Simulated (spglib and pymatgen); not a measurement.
Input:

```
CELL_PARAMETERS angstrom
      5.62787     0.00000     0.00000
     -2.81393     4.87388     0.00000
      0.00000     0.00000     4.00590
ATOMIC_POSITIONS crystal
  La 0.00000 0.00000 0.00000
  Ga 0.33333 0.66667 0.00000
  Ga 0.66667 0.33333 0.00000
  Pt 0.50000 0.00000 0.50000
  Pt 0.50000 0.50000 0.50000
  Pt 0.00000 0.50000 0.50000
```

Problem. What is the symmetry of this crystal? Give space group, standard cell and sites.

Solution. Hexagonal, point group 6/mmm, Pearson symbol hP6; the primitive cell holds 6 atoms. Sites, in one of the equivalent choices of origin:

Space group P6/mmm (No. 191); a = b = 5.6279 Å, c = 4.0059 Å, α = β = 90.00°, γ = 120.00°

```tsv
atom	site	symmetry	x	y	z
La	1a	6/mmm	0.0000	0.0000	0.0000
Ga	2c	-6m2	0.3333	0.6667	0.0000
Pt	3g	mmm	0.5000	0.5000	0.5000
```

Structure: Materials Project mp-1223084, relaxed with DFT. Worked out with spglib and pymatgen to 0.01 Å.
